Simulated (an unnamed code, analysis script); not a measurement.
# Fe2B: energy less the state without spin against total moment, fitted and tested on a withheld row

The database entry behind the starting cell differs from later determinations by our own check (0.1 to 0.3 % short, probably kX units), so it need not match the best structure at ambient conditions.

System: Fe2B, 4 Fe and 2 B in the cell, space group I4/mcm. Cell as run: a = 4.183, b = 4.183, c = 4.183 Å, angles 104.9, 104.9, 119.1°, 6 atoms. From the study “Fixed-spin-moment curve of Fe2B”.

Method: Free energy against the fixed total moment and moment against field, from collinear runs; PBE, PAW default (analysis script 1). Settings shared by all rows: cutoff 420 eV, 12×12×12 k-mesh, Fermi-Dirac occupations, smearing width 0.05 eV. Among the fixed moments, E(M) falls 901 meV below the state without spin and is lowest near 7.654 μB on this grid.

The table, with one value held back:

| total moment (μB/cell) | energy less the state without spin (meV/cell) |
| --- | --- |
| 0 | 0.0 |
| 3.28 | -330.4 |
| 4.374 | -522.3 |
| 5.467 | -706.4 |
| 6.561 | -847.5 |
| 7.654 | -900.8 |
| 8.748 | ? |
| 9.841 | -430.7 |

Q: Choose a law, fit it, and give the withheld energy less the state without spin (total moment = 8.748 μB/cell).

**Law.** Time reversal makes the energy even in the moment, so it is expanded as a Landau series from the state without spin. In symbols, E = c2 M² + c4 M⁴ + c6 M⁶, with energy less the state without spin in meV/cell.

**Fit.** Least squares on 6 rows gives c2 = -33.202, c4 = 0.32071 and c6 = -2.4652e-4.

| total moment (μB/cell) | computed | fit | computed − fit |
| --- | --- | --- | --- |
| 3.28 | -330.4 | -320.39 | -10.01 |
| 4.374 | -522.3 | -519.55 | -2.75 |
| 5.467 | -706.4 | -712.44 | 6.04 |
| 6.561 | -847.5 | -854.62 | 7.12 |
| 7.654 | -900.8 | -893.97 | -6.83 |
| 9.841 | -430.7 | -431.43 | 0.73 |

The quadratic term is negative, so within this fit the state without spin is unstable against a small uniform moment.

**Prediction.** At total moment = 8.748 μB/cell the law predicts -773.13 meV/cell. The computed value is -800.1 meV/cell, 26.97 below the prediction. The row lies between fitted rows, so this is an interpolation. The miss is 4.2 times the rms residual of the fit, 6.35.

So the prediction fails: the law follows the fitted rows but not this one.

Wall times in the study that this comes from, which may hold more runs than are used here (unnamed code, Fe2B, 6 atoms, cutoff 420 eV), on shared hosts:

| run | level | k-mesh | hardware | runs | wall time |
| --- | --- | --- | --- | --- | --- |
| SCF | PBE, spin-polarised | 10×10×10 | 1 thread of Arm Neoverse V2 | 1 | 43 s |
| SCF, from a saved state | PBE, spin-polarised | 12×12×12 | 4 threads of Arm Neoverse V2 | 1 | 8.6 s |
| SCF | PBE | 12×12×12 | 1 thread of Arm Neoverse V2 | 2 | 12 to 13 s each |
| SCF (stopped at its time limit) | PBE, spin-polarised | 12×12×12 | 1 thread of Arm Neoverse V2 | 2 | 5.5 min each |
| SCF | PBE, spin-polarised | 12×12×12 | 1 thread of Arm Neoverse V2 | 11 | 55 s to 4.1 min each |
| SCF (altered settings) | PBE, spin-polarised | 12×12×12 | 4 threads of Arm Neoverse V2 | 1 | 43 s |

Each time is that of one step. Some steps read the files of earlier runs, which need not all be listed here.

[Hosts, paths, dates, database ids (printed as entryN), source tags and the programs' standing remarks are cut or masked in the printed files.]
